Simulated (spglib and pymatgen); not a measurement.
Space group P6/mmm (No. 191); a = 5.612 Å, b = 5.612 Å, c = 2.937 Å, α = 90.00°, β = 90.00°, γ = 120.00°

```json
[
 {"atom": "Eu", "site": "1a", "symmetry": "6/mmm", "x": "0.0000", "y": "0.0000", "z": "0.0000"},
 {"atom": "B", "site": "2c", "symmetry": "-6m2", "x": "0.3333", "y": "0.6667", "z": "0.0000"},
 {"atom": "Rh", "site": "3g", "symmetry": "mmm", "x": "0.5000", "y": "0.5000", "z": "0.5000"}
]
```

Task: How many optical modes are there at Γ, of which symmetry, and which show in IR and Raman spectra?

Result: Point group 6/mmm, 6 atoms in the primitive cell, 18 modes. Γ = B1g + E2g + 3A2u + B1u + B2u + 4E1u + E2u. Acoustic: A2u + E1u. IR active: 2A2u + 3E1u. Raman active: E2g. Silent: B1g + B1u + B2u + E2u. (Labels as in phonopy's character tables, standard setting.)

Coordinates from mp-21127 of the Materials Project (computed, not measured). Worked out with spglib and pymatgen to 0.01 Å.
